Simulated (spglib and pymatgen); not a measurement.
# Ga2P3H3O9: one structure

```cif
data_H6Ga4O18P6
_chemical_formula_sum 'Ga4 H6 P6 O18'
_space_group_name_H-M_alt 'P63/m'
_space_group_IT_number 176
_space_group_name_Hall '-P 6c'
_cell_length_a 8.06471
_cell_length_b 8.06471
_cell_length_c 7.36138
_cell_angle_alpha 90.000
_cell_angle_beta 90.000
_cell_angle_gamma 120.000
loop_
_atom_site_label
_atom_site_type_symbol
_atom_site_symmetry_multiplicity
_atom_site_Wyckoff_symbol
_atom_site_fract_x
_atom_site_fract_y
_atom_site_fract_z
_atom_site_occupancy
Ga1 Ga 4 f 0.66667 0.33333 0.04939 1
H1 H 6 h 0.18176 0.16075 0.25000 1
P1 P 6 h 0.31057 0.35858 0.25000 1
O1 O 6 h 0.61341 0.13072 0.25000 1
O2 O 12 i 0.27095 0.43383 0.07468 1
```

Q: Compute the powder pattern for neutron radiation (λ = 1.5401 Å).

A: Simulated powder pattern, neutron, λ = 1.5401 Å (kinematic, ideal powder, no thermal factors, coherent scattering alone; the 30 strongest lines at most, above 1 %, up to 2θ = 90°):

```csv
2θ (°),d (Å),I/Imax (%),hkl
12.66,6.984,100,(1 0 -1 0)
25.15,3.537,25,(1 1 -2 1)
28.25,3.155,19,(2 0 -2 1)
32.91,2.718,13,(1 1 -2 2)
33.92,2.640,18,(2 1 -3 0)+(1 2 -3 0)
35.39,2.533,11,(2 0 -2 2)
36.11,2.485,16,(2 1 -3 1)+(1 2 -3 1)
40.60,2.220,8.8,(3 0 -3 1)
42.07,2.145,6.5,(1 2 -3 2)+(2 1 -3 2)
45.11,2.008,8.5,(2 0 -2 3)
48.54,1.873,9.9,(3 1 -4 1)+(1 3 -4 1)
50.74,1.797,26,(2 1 -3 3)+(1 2 -3 3)
53.39,1.714,26,(3 1 -4 2)+(1 3 -4 2)
59.25,1.558,9.2,(2 2 -4 3)
60.70,1.524,18,(1 4 -5 0)+(4 1 -5 0)
60.86,1.520,11,(3 1 -4 3)+(1 3 -4 3)
66.30,1.408,14,(1 4 -5 2)+(4 1 -5 2)
67.67,1.383,6.2,(1 1 -2 5)
69.17,1.357,12,(2 0 -2 5)
69.91,1.344,7.7,(3 3 -6 0)
70.06,1.342,12,(2 3 -5 3)+(3 2 -5 3)
70.50,1.334,8.1,(3 1 -4 4)+(1 3 -4 4)
73.58,1.286,7.7,(1 2 -3 5)+(2 1 -3 5)
75.74,1.254,7.6,(1 5 -6 0)+(5 1 -6 0)
77.75,1.227,6.2,(0006)
80.86,1.187,13,(5 1 -6 2)+(1 5 -6 2)
82.14,1.172,11,(3 1 -4 5)+(1 3 -4 5)
82.98,1.162,13,(2 4 -6 3)+(4 2 -6 3)
87.17,1.117,17,(5 1 -6 3)+(1 5 -6 3)
87.59,1.113,13,(2 1 -3 6)+(5 0 -5 4)
```

Coordinates from mp-24563 of the Materials Project (computed, not measured). Analysis: spglib and pymatgen, 0.01 Å.
